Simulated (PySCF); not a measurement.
Gas-phase reaction: 2 GeHCl + GeCl₄ + 4 H → 3 GeH₂Cl₂

Computed with PySCF and rigid-rotor harmonic-oscillator thermochemistry at 1 bar. † marks an energy on the PBE0/def2-TZVP geometry and frequencies. Open shells (unrestricted): H (multiplicity 2); the rest are closed-shell singlets. Ge: all electrons, no relativistic terms. GeHCl: computed as isolated molecules; such fragments, hydroxides, amides, oligomers or adducts are transient or little studied in the gas.

PBE0/def2-SVP† gives ΔH°(298 K) = -1089 kJ.

Q: What do BLYP/def2-TZVP†, r2SCAN/def2-TZVP†, LDA/def2-TZVP† give?

A: BLYP/def2-TZVP†: -1037 kJ; r2SCAN/def2-TZVP†: -1116 kJ; LDA/def2-TZVP†: -1195 kJ. For scale, ΔH°(298 K) is -1089 kJ at this level, -1098 kJ at ωB97M-V/def2-TZVP†, and runs from -1195 to -914 kJ over the 20 levels computed.
